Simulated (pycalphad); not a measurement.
CALPHAD calculation (pycalphad, COST 507 light-alloy database (1999)), 1 atm. The data set is of 1999 and partly superseded. Kinetics are ignored, which matters at the lower temperatures.

How does the equilibrium phase assembly of Cu-1.017Ni (wt.%) change on cooling from 1677 °C to 237 °C?


```csv
T (°C),phases above,phases below
1091.4,LIQUID,FCC_A1 + LIQUID
1089.0,FCC_A1 + LIQUID,FCC_A1
```
Changes were sought between steps of 40 K, so a narrower field can be missed.

FCC_A1 is fcc.
